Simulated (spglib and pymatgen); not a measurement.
A powder of Na2H6PtO6 is trigonal.

Simulated powder pattern, Ag Kα, λ = 0.560885 Å (kinematic, ideal powder, no thermal factors, no anomalous dispersion; the 18 strongest lines at most, above 1 %, up to 2θ = 30°):

| 2θ (°) | I/Imax (%) |
|---|---|
| 6.27 | 100 |
| 6.97 | 39 |
| 9.38 | 63 |
| 10.88 | 29 |
| 12.57 | 10 |
| 12.93 | 66 |
| 14.38 | 24 |
| 15.32 | 17 |
| 16.65 | 13 |
| 17.73 | 32 |
| 18.07 | 26 |
| 18.82 | 14 |
| 18.90 | 17 |
| 20.16 | 18 |
| 21.79 | 18 |
| 22.96 | 12 |
| 23.83 | 12 |
| 29.91 | 10 |

### Question
Index the lines and give the lattice centring and cell parameters.

### Answer
Centring P, a = b = 5.9177 Å, c = 4.6162 Å, α = β = 90.00°, γ = 120.00°. Lines: 6.27° (1 0 -1 0), 6.97° (0001), 9.38° (0 1 -1 1)+(1 0 -1 1), 10.88° (1 1 -2 0), 12.57° (2 0 -2 0), 12.93° (2 -1 -1 1)+(1 1 -2 1), 14.38° (2 0 -2 1)+(0 2 -2 1), 15.32° (0 1 -1 2)+(1 0 -1 2), 16.65° (2 1 -3 0)+(1 2 -3 0), 17.73° (2 -1 -1 2)+(1 1 -2 2), 18.07° (3 -2 -1 1)+(3 -1 -2 1), 18.82° (2 0 -2 2)+(0 2 -2 2), 18.90° (3 0 -3 0), 20.16° (3 0 -3 1)+(0 3 -3 1), 21.79° (1 2 -3 2)+(3 -2 -1 2), 22.96° (2 2 -4 1)+(4 -2 -2 1), 23.83° (3 1 -4 1)+(1 3 -4 1), 29.91° (5 -4 -1 1)+(5 -1 -4 1). The structure behind the pattern has space group P-3 (No. 147); the lines alone need not fix it.

Coordinates from mp-632760 of the Materials Project (computed, not measured). By spglib and pymatgen, symprec 0.01 Å.
